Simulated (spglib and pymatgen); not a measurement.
An unreduced description of a crystal follows.

```xyz
36
Lattice="-12.0033 -2.3107 -4.3877 11.7189 -1.5681 0.7572 -1.5162 -5.0935 5.5607" Properties=species:S:1:pos:R:3 pbc="T T T"
B      1.3883    -5.1889     1.7963
B      7.3655    -4.3679     3.6771
B      1.9977    -2.5290    -0.9109
B      3.7150    -4.9757     0.5316
B     -2.2488    -5.6151    -1.1794
B     -3.1690    -8.2302     1.5043
B      2.8082    -7.4093     3.3852
B      7.9615    -1.8896     0.8001
Eu    -0.9050    -2.2642    -0.8276
Eu    -5.5103    -6.0406     2.6269
Eu     5.0487    -1.7628     0.7541
Eu    -5.1012    -3.6723    -0.3089
Eu     3.9689    -4.1165     3.7269
Eu    -2.0121    -4.9895     1.7974
Eu   -11.0549    -4.1737    -1.8906
Eu   -11.4913    -6.9135     0.6973
O     -9.1143    -6.7361     1.6283
O     -1.8412    -4.6991     4.3313
O     -7.3977    -4.0419    -1.2702
O      3.9313    -6.6693     3.5997
O      0.2653    -5.9289     1.5817
O      2.3952    -5.4261     0.7895
O     -4.5733    -3.3270    -2.7051
O     -3.5448    -5.7405    -0.6172
O      9.2575    -1.7642     0.2379
O      1.5919    -4.2939     2.7959
O     -1.5205    -4.5831    -0.6643
O      1.3915    -1.8947     0.1337
O     -5.6812    -6.3309     0.0929
O     -4.2937    -3.8667     2.0833
O      7.2332    -2.9216     0.2850
O      3.3175    -2.0786    -1.1688
O     -1.4329    -2.6095     1.5686
O      4.3759    -4.0840     1.3010
O     -3.2286    -7.1634     2.3409
O      1.3368    -3.4207    -1.6803
```

What is the symmetry of this crystal? Give space group, standard cell and sites.

Monoclinic, point group 2/m, Pearson symbol mP36; the primitive cell holds 36 atoms. Sites, in one of the equivalent choices of origin:

Space group P2₁/c (No. 14); a = 7.6918 Å, b = 5.3204 Å, c = 11.8476 Å, α = 90.00°, β = 93.50°, γ = 90.00°

| atom | site | symmetry | x | y | z |
|---|---|---|---|---|---|
| Eu | 4e | 1 | 0.3764 | 0.4157 | 0.1610 |
| Eu | 4e | 1 | 0.1165 | 0.9636 | 0.3667 |
| B | 4e | 1 | 0.1598 | 0.9569 | 0.0823 |
| B | 4e | 1 | 0.3399 | 0.4335 | 0.4044 |
| O | 4e | 1 | 0.3943 | 0.2187 | 0.3545 |
| O | 4e | 1 | 0.6433 | 0.1610 | 0.1443 |
| O | 4e | 1 | 0.2525 | 0.1084 | 0.0047 |
| O | 4e | 1 | 0.1469 | 0.7040 | 0.0694 |
| O | 4e | 1 | 0.0954 | 0.0971 | 0.1664 |

Coordinates from mp-1212596 of the Materials Project (computed, not measured). Worked out with spglib and pymatgen to 0.01 Å.
